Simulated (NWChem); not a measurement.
|  | SMILES | formula | geometry optimised at |
|---|---|---|---|
| A | O1C=COB1N | C2H4BNO2 | PBE0/def2-SVP |
| B | OB1COC=N1 | C2H4BNO2 | PBE0/def2-SVP |
| C | CB(O)N=C=O | C2H4BNO2 | PBE0/def2-SVP |
| D | C#CCOC | C4H6O | B3LYP/6-31G* (spherical d) |

Problem. Rank by dipole moment, lowest first, as NWChem gives it at LDA (Slater exchange, VWN5)/def2-TZVP. Flexible species stand in one conformer each, which need not be the lowest.

Solution. A (0.67 D), D (1.50 D), B (3.30 D), C (3.59 D)
